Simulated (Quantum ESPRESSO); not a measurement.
Electric field gradients in Cs2NaGaCl6

```
Cs2GaNaCl6
1.0
    0.00000     5.26513     5.26513
    5.26513     0.00000     5.26513
    5.26513     5.26513     0.00000
Cs Na Ga Cl
2 1 1 6
Direct
  0.75000   0.75000   0.75000
  0.25000   0.25000   0.25000
  0.50000   0.50000   0.50000
  0.00000   0.00000   0.00000
  0.77081   0.22919   0.22919
  0.22919   0.77081   0.77081
  0.22919   0.77081   0.22919
  0.77081   0.22919   0.77081
  0.22919   0.22919   0.77081
  0.77081   0.77081   0.22919
```
The geometry is a computed Materials Project entry, not a measured one. It is Cs2NaGaCl6 in Fm-3m; whether this form has been observed was not checked. Stability against distortions was not tested.

Convention: |Vzz| is the largest principal value, η_Q = (Vxx − Vyy)/Vzz, |C_Q| = |eQVzz/h|. Cores are frozen. Against all-electron runs on small test molecules, this scheme's |Vzz| missed by −3 to −9 % on Cl. Static lattice: thermal averaging is not included.

Quadrupole moments taken as inputs (sizes, barn, from the tables of PySCF and pymatgen): ¹³³Cs 0.00343, ²³Na 0.104, ⁶⁹Ga 0.171, ³⁵Cl 0.0817.

Task: What do the calculations give at each independent site (field gradients by a PBE PAW density (pw.x of a modified build of Quantum ESPRESSO, JTH datasets) with the all-electron reconstruction of Petrilli and co-workers, 30 Ha, k-mesh 4×4×4 through Γ)?

Result: 
```csv
site,site symmetry,Vzz (10²¹ V/m²),η_Q,∣C_Q∣ (MHz)
"Cs (atoms 1, 2)",-43m,0,–,0 (¹³³Cs)
Na (atom 3),m-3m,0,–,0 (²³Na)
Ga (atom 4),m-3m,0,–,0 (⁶⁹Ga)
"Cl (atoms 5, 6, 7, 8, 9, 10)",4mm,14.46,0.00,28.6 (³⁵Cl)
```
